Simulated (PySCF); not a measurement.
Gas-phase reaction: 2 SnCl₄ + H₂O₂ ⇌ 2 SnHCl + 3 Cl₂ + 2 O

Computed with PySCF and rigid-rotor harmonic-oscillator thermochemistry at 1 bar. † marks an energy on the PBE0/def2-TZVP geometry and frequencies; other levels use their own. MP2 and CCSD(T) freeze the core. Open shells (unrestricted): O (multiplicity 3); the rest are closed-shell singlets. Spin-orbit splitting is ignored; it lowers the true energy and changes the entropy of O. B3LYP is the form with VWN-RPA correlation. Sn: scalar-relativistic def2 core potential, no spin-orbit coupling. SnHCl: computed as isolated molecules; such fragments, hydroxides, amides, oligomers or adducts are transient or little studied in the gas. MP2 isn't extrapolated to the basis-set limit. CCSD(T) isn't extrapolated to the basis-set limit.

| level | ΔH°(298 K), kJ |
|---|---|
| B3LYP/def2-TZVP† | ___ |
| CCSD(T)/def2-SVP† | 1613 |
| CCSD(T)/def2-TZVPP† | 1629 |
| HF/def2-TZVP† | 1228 |
| M06-2X/def2-TZVP† | ___ |
| MP2/def2-SVP† | 1746 |
| MP2/def2-TZVPP† | 1740 |
| PBE/def2-SVP | ___ |
| PBE/def2-TZVP† | ___ |
| PBE0/def2-QZVP† | 1626 |
| r2SCAN/def2-TZVP† | 1676 |

Q: Some entries are withheld; supply them.

A: 
- B3LYP/def2-TZVP†, ΔH°(298 K), kJ: 1542
- M06-2X/def2-TZVP†, ΔH°(298 K), kJ: 1705
- PBE/def2-SVP, ΔH°(298 K), kJ: 1688
- PBE/def2-TZVP†, ΔH°(298 K), kJ: 1634
